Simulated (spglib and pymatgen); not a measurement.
Data:

```cif
data_In2La2Zn2
_chemical_formula_sum 'La2 Zn2 In2'
_space_group_name_H-M_alt 'P 1'
_space_group_IT_number 1
_cell_length_a 4.74429
_cell_length_b 4.74429
_cell_length_c 8.00406
_cell_angle_alpha 90.000
_cell_angle_beta 90.000
_cell_angle_gamma 120.000
loop_
_space_group_symop_operation_xyz
  'x, y, z'
loop_
_atom_site_label
_atom_site_type_symbol
_atom_site_fract_x
_atom_site_fract_y
_atom_site_fract_z
_atom_site_occupancy
La1 La 0.00000 0.00000 0.00000 1
La2 La 0.00000 0.00000 0.50000 1
Zn1 Zn 0.66667 0.33333 0.25000 1
Zn2 Zn 0.33333 0.66667 0.75000 1
In1 In 0.66667 0.33333 0.75000 1
In2 In 0.33333 0.66667 0.25000 1
```

Q: What is the symmetry of this crystal? Give space group, standard cell and sites.

A: Hexagonal, point group 6/mmm, Pearson symbol hP6; the primitive cell holds 6 atoms. Sites, in one of the equivalent choices of origin:

Space group P6₃/mmc (No. 194); a = 4.7443 Å, b = 4.7443 Å, c = 8.0041 Å, α = 90.00°, β = 90.00°, γ = 120.00°

```
atom  site  symmetry       x       y       z
----  ----  --------  ------  ------  ------
La      2a      -3m.  0.0000  0.0000  0.0000
Zn      2d      -6m2  0.6667  0.3333  0.2500
In      2c      -6m2  0.3333  0.6667  0.2500
```

Coordinates from mp-1018758 of the Materials Project (computed, not measured). (spglib and pymatgen; tolerance 0.01 Å.)
